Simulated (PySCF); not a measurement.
Gas-phase reaction: SnF3 + 2 SnHCl3 + 2 H2 → 3 SnH2Cl2 + 3 F

Energies from PySCF, thermal terms from the rigid-rotor harmonic-oscillator model, ideal gas at 1 bar. † marks an energy on the PBE0/def2-TZVP geometry and frequencies. MP2 freezes the core. Open shells (unrestricted): SnF3 (multiplicity 2), F (multiplicity 2, electronic degeneracy 6); the rest are closed-shell singlets. Spin-orbit splitting is ignored; it lowers the true energy and changes the entropy of F. B3LYP is the form with VWN-RPA correlation. Sn: scalar-relativistic def2 core potential, no spin-orbit coupling. SnF3, SnHCl3, SnH2Cl2: computed as isolated molecules; such fragments, hydroxides, amides, oligomers or adducts are transient or little studied in the gas. MP2 isn't extrapolated to the basis-set limit; its ΔH°(298 K) is 1048.2 kJ in def2-SVP and 1121.7 kJ in def2-TZVPP. The harmonic model lacks anharmonicity and excited electronic states, which grow with temperature; levels with a mode under 35 cm⁻¹ are left out. Soft modes under 120 cm⁻¹ make the harmonic entropy rough for SnHCl3, SnH2Cl2.

ΔH° and ΔS° at 298 K: B3LYP/def2-TZVP† 1065 kJ, 157 J/K; BLYP/def2-TZVP† 1131 kJ, 157 J/K; M06-2X/def2-TZVP† 1116 kJ, 157 J/K; MP2/def2-TZVPP† 1122 kJ, 157 J/K.

### Question
With the heat capacities included, give log10 K (1 bar) at 500, 800, 1000, 1800, 2000 K from B3LYP/def2-TZVP†, BLYP/def2-TZVP†, M06-2X/def2-TZVP†, MP2/def2-TZVPP†.

### Answer
```csv
T (K),B3LYP/def2-TZVP†,BLYP/def2-TZVP†,M06-2X/def2-TZVP†,MP2/def2-TZVPP†
500,-103.1,-110.1,-108.5,-109.1
800,-61.5,-65.9,-64.9,-65.2
1000,-47.6,-51.1,-50.3,-50.6
1800,-22.8,-24.8,-24.3,-24.5
2000,-19.7,-21.4,-21.1,-21.2
```
